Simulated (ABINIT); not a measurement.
An input for ABINIT 10.8.3 (BAs (F-43m)):

```
acell 3*1.0 Angstrom
rprim 
  -0.000000000000 2.388500000000 2.388500000000
  2.388500000000 -0.000000000000 2.388500000000
  2.388500000000 2.388500000000 -0.000000000000
ntypat 2
znucl 5 33
natom 2
typat 1 2
xred 
  0.000000000000 0.000000000000 0.000000000000
  0.250000000000 0.250000000000 0.250000000000
pp_dirpath "pseudos"
pseudos "B.upf, As.upf"
ecut 44
ngkpt 6 6 6
nshiftk 1
shiftk 0 0 0
kptopt 1
chksymbreak 0
istwfk *1
occopt 1
irdwfk 1
optdriver 4
nband 106
gwcalctyp 2
ecutsigx 44
symsigma 1
nkptgw 16
kptgw 
  0.0000000000 0.0000000000 0.0000000000
  0.1666666667 0.0000000000 0.0000000000
  0.3333333333 0.0000000000 0.0000000000
  0.5000000000 0.0000000000 0.0000000000
  0.1666666667 0.1666666667 0.0000000000
  0.3333333333 0.1666666667 0.0000000000
  0.5000000000 0.1666666667 0.0000000000
  -0.3333333333 0.1666666667 0.0000000000
  -0.1666666667 0.1666666667 0.0000000000
  0.3333333333 0.3333333333 0.0000000000
  0.5000000000 0.3333333333 0.0000000000
  -0.3333333333 0.3333333333 0.0000000000
  0.5000000000 0.5000000000 0.0000000000
  0.5000000000 0.3333333333 0.1666666667
  -0.3333333333 0.3333333333 0.1666666667
  -0.3333333333 0.5000000000 0.1666666667
bdgw 
  11 17
  11 17
  11 17
  11 17
  11 17
  11 17
  11 17
  11 17
  11 17
  11 17
  11 17
  11 17
  11 17
  11 17
  11 17
  11 17
ecuteps 6.6
irdscr 1
indata_prefix "in"
outdata_prefix "out"
tmpdata_prefix "tmp"
```

```sh
OMP_NUM_THREADS=1 mpirun -n 8 abinit run.abi > log
```

Question: How long will it take on 8 MPI ranks of Arm Neoverse V2, shared host, and how much memory?

It took 2.1 min; on shared hardware allow 64 s to 4.3 min. Peak host memory was 2.3 GiB.

[Paths, hosts, dates, memory and timing lines, banners, echoed tables and standing remarks are left out of the program output.]

[Logs are printed without paths, hosts, clocks, repeated set-up lines and the standing remarks that a program may print on its own settings, such as how far it seeks lower states.]

[Runs of the session that timed out or met a known fault of the program may be left out.]

[Hosts, paths, dates, database ids (printed as entryN), source tags and the programs' standing remarks are cut or masked in the printed files.]

[G0W0 gaps are taken among the corrected bands and points alone; a level outside them can change the order at an edge.]

[Where the unnamed code stands beside ABINIT at settings called matched, ABINIT's density can come from a denser mesh and the files from another edition; pairs whose starting gaps differed by over 0.03 eV were left out, so agreement reads better than it is.]
